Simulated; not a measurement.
Convergence test for TeO2 (R-3m, 3 atoms in the cell)

```
CELL_PARAMETERS angstrom
      1.59830     0.92278     4.84561
     -1.59830     0.92278     4.84561
      0.00000    -1.84556     4.84561
ATOMIC_POSITIONS crystal
  Te 0.00000 0.00000 0.00000
  O  0.25200 0.25200 0.25200
  O  0.74800 0.74800 0.74800
```

Method of the run: PBE, harder PAW files (source: dft) (plane waves).

The starting cell was generated: these elements placed on a structure prototype, without a prior relaxation; it need not be a known phase or ordering of this composition. Its lattice was rescaled by a random factor within 2.5 % of one. In the base run, with a pressure of about 18 GPa the cell is away from its equilibrium volume at this level. The program's pressure includes its estimate of the finite-basis (Pulay) stress. The run gives no clean gap (levels at the Fermi energy touch, overlap or are partly filled at this smearing), which alone does not show that the compound is a metal.

Held fixed: kpoints.mp_grid.grid = 12 12 12; hamiltonian.xc = pbe; hamiltonian.pseudopotentials = {kind: paw, source: dft}; scf.occupations.method = cold; scf.occupations.width = 0.05 eV.

One setting was refined from run 1 to run 12; energies are per atom, relative to the last run.

```json
[
 {"run": "1", "ΔF (meV/atom)": "3749.8", "pressure (GPa)": "23.35", "largest force (eV/Å)": "0.710", "uncorrected pressure (GPa)": "-152.70", "plane waves": "663"},
 {"run": "2", "ΔF (meV/atom)": "762.9", "pressure (GPa)": "17.97", "largest force (eV/Å)": "0.199", "uncorrected pressure (GPa)": "-25.44", "plane waves": "977"},
 {"run": "3", "ΔF (meV/atom)": "169.9", "pressure (GPa)": "17.54", "largest force (eV/Å)": "0.056", "uncorrected pressure (GPa)": "6.23", "plane waves": "1279"},
 {"run": "4", "ΔF (meV/atom)": "37.0", "pressure (GPa)": "17.70", "largest force (eV/Å)": "0.091", "uncorrected pressure (GPa)": "14.50", "plane waves": "1647"},
 {"run": "5", "ΔF (meV/atom)": "6.0", "pressure (GPa)": "17.70", "largest force (eV/Å)": "0.088", "uncorrected pressure (GPa)": "17.00", "plane waves": "1977"},
 {"run": "6", "ΔF (meV/atom)": "1.08", "pressure (GPa)": "17.69", "largest force (eV/Å)": "0.088", "uncorrected pressure (GPa)": "17.59", "plane waves": "2369"},
 {"run": "7", "ΔF (meV/atom)": "0.56", "pressure (GPa)": "17.69", "largest force (eV/Å)": "0.088", "uncorrected pressure (GPa)": "17.68", "plane waves": "2701"},
 {"run": "8", "ΔF (meV/atom)": "0.40", "pressure (GPa)": "17.69", "largest force (eV/Å)": "0.088", "uncorrected pressure (GPa)": "17.68", "plane waves": "3421"},
 {"run": "9", "ΔF (meV/atom)": "0.26", "pressure (GPa)": "17.69", "largest force (eV/Å)": "0.088", "uncorrected pressure (GPa)": "17.68", "plane waves": "4083"},
 {"run": "10", "ΔF (meV/atom)": "0.18", "pressure (GPa)": "17.69", "largest force (eV/Å)": "0.088", "uncorrected pressure (GPa)": "17.69", "plane waves": "5027"},
 {"run": "11", "ΔF (meV/atom)": "0.07", "pressure (GPa)": "17.69", "largest force (eV/Å)": "0.087", "uncorrected pressure (GPa)": "17.68", "plane waves": "6373"},
 {"run": "12", "ΔF (meV/atom)": "0.00", "pressure (GPa)": "17.69", "largest force (eV/Å)": "0.087", "uncorrected pressure (GPa)": "17.69", "plane waves": "7811"}
]
```

Which keyword was swept?

This is not unique; one that fits is basis.ecutwfc, over 370 eV, 465 eV, 560 eV, 650 eV, 745 eV, 835 eV, 930 eV, 1070 eV, 1210 eV, 1395 eV, 1630 eV, 1860 eV.

Keys are those of the program.
